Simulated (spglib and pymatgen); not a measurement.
Space group P2₁/c (No. 14); a = 6.5847 Å, b = 6.8904 Å, c = 18.1979 Å, α = γ = 90.00°, β = 107.98°

```csv
atom,site,symmetry,x,y,z
Rb,4e,1,0.2902,0.7468,0.0360
Si,4e,1,0.2023,0.2708,0.1594
Bi,4e,1,0.7609,0.1905,0.2232
S,4e,1,0.0091,0.0155,0.1459
S,4e,1,0.3977,0.3188,0.2777
S,4e,1,0.4086,0.2454,0.0900
S,4e,1,0.0133,0.0078,0.3652
```

List the spots of the zero-order Laue zone for the beam along [110].

one of each Friedel pair, out to 0.43 1/Å (kinematic intensities, thin crystal, no double diffraction; above 0.5 % of the strongest):

| hkl | g (1/Å) | d (Å) | I (%) |
|---|---|---|---|
| 002 | 0.116 | 8.654 | 42 |
| 1 -1 -1 | 0.210 | 4.757 | 14 |
| 1 -1 0 | 0.216 | 4.635 | 30 |
| 004 | 0.231 | 4.327 | 3.0 |
| 1 -1 1 | 0.236 | 4.241 | 8.0 |
| 1 -1 -3 | 0.244 | 4.099 | 10 |
| 1 -1 -4 | 0.278 | 3.600 | 31 |
| 1 -1 3 | 0.306 | 3.267 | 5.9 |
| 1 -1 -5 | 0.319 | 3.138 | 2.7 |
| 006 | 0.347 | 2.885 | 1.6 |
| 1 -1 4 | 0.350 | 2.854 | 98 |
| 1 -1 5 | 0.398 | 2.512 | 3.9 |
| 1 -1 -7 | 0.413 | 2.424 | 1.4 |
| 2 -2 -2 | 0.420 | 2.378 | 1.8 |
| 2 -2 -1 | 0.422 | 2.369 | 5.9 |
| 2 -2 -3 | 0.427 | 2.343 | 6.1 |

Coordinates from mp-560051 of the Materials Project (computed, not measured). By spglib and pymatgen, symprec 0.01 Å.
